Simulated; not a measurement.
A set of related cells and their band gap.

Cell A: ZrPbO3 (Pbam), 40 atoms in the cell, k-point mesh 6×4×3 on the run's own vectors.
```
CELL_PARAMETERS angstrom
     -5.96955     0.00000     0.00000
      0.00000     0.00000    -8.28312
      0.00000   -11.88952     0.00000
ATOMIC_POSITIONS crystal
  Pb 0.29860 0.00000 0.86927
  Pb 0.70140 0.00000 0.13073
  Pb 0.79860 0.00000 0.63073
  Pb 0.20140 0.00000 0.36927
  Pb 0.30741 0.50000 0.87485
  Pb 0.69259 0.50000 0.12515
  Pb 0.80741 0.50000 0.62515
  Pb 0.19259 0.50000 0.37485
  Zr 0.76097 0.74965 0.87652
  Zr 0.23903 0.74965 0.12348
  Zr 0.26097 0.25035 0.62348
  Zr 0.73903 0.25035 0.37652
  Zr 0.23903 0.25035 0.12348
  Zr 0.76097 0.25035 0.87652
  Zr 0.73903 0.74965 0.37652
  Zr 0.26097 0.74965 0.62348
  O  0.70384 0.00000 0.90244
  O  0.29616 0.00000 0.09756
  O  0.20384 0.00000 0.59756
  O  0.79616 0.00000 0.40244
  O  0.72617 0.50000 0.84507
  O  0.27383 0.50000 0.15493
  O  0.22617 0.50000 0.65493
  O  0.77383 0.50000 0.34507
  O  0.97005 0.77894 0.73980
  O  0.02995 0.77894 0.26020
  O  0.47005 0.22106 0.76020
  O  0.52995 0.22106 0.23980
  O  0.02995 0.22106 0.26020
  O  0.97005 0.22106 0.73980
  O  0.52995 0.77894 0.23980
  O  0.47005 0.77894 0.76020
  O  0.50000 0.70618 0.00000
  O  0.00000 0.29382 0.50000
  O  0.50000 0.29382 0.00000
  O  0.00000 0.70618 0.50000
  O  0.00000 0.73090 0.00000
  O  0.50000 0.26910 0.50000
  O  0.00000 0.26910 0.00000
  O  0.50000 0.73090 0.50000
```

Cell B: ZrPbO3 (R3c), 10 atoms in the cell; this is a structure built by hand that this text hasn't matched to a measured one, k-point mesh 8×8×8 on the run's own vectors.
```xyz
10
Lattice="-2.9556 5.1192 0.0000 -5.9112 0.0000 0.0000 -2.9556 1.7064 4.9002" Properties=species:S:1:pos:R:3 pbc="T T T"
Pb    -2.9556     1.7064     0.6701
Pb    -8.8668     5.1192     3.1202
Zr    -2.9556     1.7064     4.6806
Zr    -5.9112     3.4128     2.2305
O     -4.3720     2.8078     3.6868
O     -7.2048     2.3824     3.6868
O     -6.1568     5.0483     3.6868
O     -5.6656     1.6355     1.2368
O     -7.5732     4.0888     1.2368
O     -4.4948     4.5142     1.2368
```

Computed with an electronic-structure code (plane waves, PAW), its PAW set soft_1, cutoff 500 eV. The structures are at rest with PBE; other levels are single points on them. Neutral cells; Fermi-Dirac smearing of at most 0.05 eV in the solids, energies taken to zero width. The lattices are those relaxed with PBE, so at other levels the solids can be strained. Larger cells are relaxed from a start prepared with the learned potential CHGNet, on a coarser mesh till forces fall under 0.03 eV/Å, which some starts already meet. The structures are the rest points that the relaxations reached, not proven lowest. The runs are scalar-relativistic, without spin-orbit coupling. A dispersion term ran beside these levels; it doesn't touch the electrons. Gaps are highest filled to lowest empty Kohn-Sham level on the run's k-point mesh, states of defects and surfaces included; edges off the mesh make the true gap smaller, and under 0.08 eV counts as none; a gap is called direct where the least direct separation is within 0.02 eV of it.

Question: Give the band gap (eV) at the level r2SCAN, cell by cell.

Answer: 
```csv
system,r2SCAN
A,3.25
B,3.49 (direct)
```

With r2SCAN the value of B exceeds that of A by 0.24 eV.

The program is an electronic-structure code.
